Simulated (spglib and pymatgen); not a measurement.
## CrO: a form to analyse

Input:

```cif
data_Cr2O2
_chemical_formula_sum 'Cr2 O2'
_space_group_name_H-M_alt 'P 1'
_space_group_IT_number 1
_cell_length_a 3.03545
_cell_length_b 3.03545
_cell_length_c 5.44989
_cell_angle_alpha 91.045
_cell_angle_beta 91.045
_cell_angle_gamma 94.785
loop_
_space_group_symop_operation_xyz
  'x, y, z'
loop_
_atom_site_label
_atom_site_type_symbol
_atom_site_fract_x
_atom_site_fract_y
_atom_site_fract_z
_atom_site_occupancy
Cr1 Cr 0.50000 0.00000 0.00000 1
Cr2 Cr 0.00000 0.50000 0.50000 1
O1 O 0.99273 0.00727 0.75000 1
O2 O 0.00727 0.99273 0.25000 1
```

Task: Determine the space group and list the independent atoms.

Result: Monoclinic, point group 2/m, Pearson symbol mS8; the primitive cell holds 4 atoms. Sites, in one of the equivalent choices of origin:

Space group C2/c (No. 15); a = 4.1098 Å, b = 4.4682 Å, c = 5.4499 Å, α = γ = 90.00°, β = 91.54°

| atom | site | symmetry | x | y | z |
|---|---|---|---|---|---|
| Cr | 4d | -1 | 0.2500 | 0.2500 | 0.5000 |
| O | 4e | 2 | 0.0000 | 0.0073 | 0.7500 |

The structure is the DFT-relaxed one (GGA, GGA+U or r2SCAN) of Materials Project entry mp-1283577. By spglib and pymatgen, symprec 0.01 Å.
